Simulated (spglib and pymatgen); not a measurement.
**Zr3Sc structure problem**

A powder of Zr3Sc is hexagonal.

Simulated powder pattern, Ag Kα, λ = 0.560885 Å (kinematic, ideal powder, no thermal factors, no anomalous dispersion; the 18 strongest lines at most, above 1 %, up to 2θ = 30°):

```tsv
2θ (°)	I/Imax (%)
5.69	2.2
8.47	6.3
9.87	2.9
11.40	24
12.56	24
13.02	100
16.00	1.8
16.37	2.3
16.99	16
19.81	21
22.12	22
22.92	3.3
23.53	24
23.78	18
25.27	3.2
26.22	4.3
27.80	3.6
29.86	8.5
```

Q: Index the lines and give the lattice centring and cell parameters.

A: Centring P, a = 6.5200 Å, b = 6.5200 Å, c = 5.1277 Å, α = 90.00°, β = 90.00°, γ = 120.00°. Lines: 5.69° (1 0 -1 0), 8.47° (1 0 -1 1), 9.87° (1 1 -2 0), 11.40° (2 0 -2 0), 12.56° (0002), 13.02° (2 0 -2 1), 16.00° (1 1 -2 2), 16.37° (2 1 -3 1), 16.99° (2 0 -2 2), 19.81° (2 2 -4 0), 22.12° (2 0 -2 3), 22.92° (4 0 -4 0), 23.53° (2 2 -4 2), 23.78° (4 0 -4 1), 25.27° (0004), 26.22° (4 0 -4 2), 27.80° (2 0 -2 4), 29.86° (4 0 -4 3). The structure behind the pattern has space group P6₃/mmc (No. 194); the lines alone need not fix it.

Coordinates from mp-1188062 of the Materials Project (computed, not measured). (spglib and pymatgen; tolerance 0.01 Å.)
